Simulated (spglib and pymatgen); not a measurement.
**Sr(GeIr)₂: one structure**

```yaml
crystal:
  lattice:
    - [-2.10214, 2.10214, 5.40077]
    - [2.10214, -2.10214, 5.40077]
    - [2.10214, 2.10214, -5.40077]
  atoms:
    - { symbol: Sr, position: [0.00000, 0.00000, 0.00000] }
    - { symbol: Ge, position: [0.36871, 0.36871, 0.00000] }
    - { symbol: Ge, position: [0.63129, 0.63129, 0.00000] }
    - { symbol: Ir, position: [0.25000, 0.75000, 0.50000] }
    - { symbol: Ir, position: [0.75000, 0.25000, 0.50000] }
```

Problem. Compute the reciprocal basis b1, b2, b3 (a_i·b_j = 2π δ_ij).

Solution. rows in 1/Å:
```
0.0000  1.4945  0.5817
1.4945  0.0000  0.5817
1.4945  1.4945  0.0000
```

Zone volume 2.598 Å⁻³.

Problem. Reduce the Γ-centred 16×16×16 Monkhorst–Pack mesh by symmetry and time reversal: how many points are left?

Solution. 349 of 4096.

Problem. Which high-symmetry points and path would a band plot use?

Solution. Several could match; the one computed here: the path of Hinuma et al. (seekpath, lattice type tI2): Γ–X, X–P, P–N, N–Γ, Γ–M, M–S, S_0–Γ, X–R, G–M.

```json
[
 {"point": "Γ", "k1": "0.0000", "k2": "0.0000", "k3": "0.0000"},
 {"point": "X", "k1": "0.0000", "k2": "0.0000", "k3": "0.5000"},
 {"point": "P", "k1": "0.2500", "k2": "0.2500", "k3": "0.2500"},
 {"point": "N", "k1": "0.0000", "k2": "0.5000", "k3": "0.0000"},
 {"point": "M", "k1": "0.5000", "k2": "0.5000", "k3": "-0.5000"},
 {"point": "S", "k1": "0.2879", "k2": "0.7121", "k3": "-0.2879"},
 {"point": "S_0", "k1": "-0.2879", "k2": "0.2879", "k3": "0.2879"},
 {"point": "R", "k1": "-0.0757", "k2": "0.0757", "k3": "0.5000"},
 {"point": "G", "k1": "0.5000", "k2": "0.5000", "k3": "-0.0757"}
]
```

Structure: Materials Project mp-978853, relaxed with DFT. By spglib and pymatgen, symprec 0.01 Å.
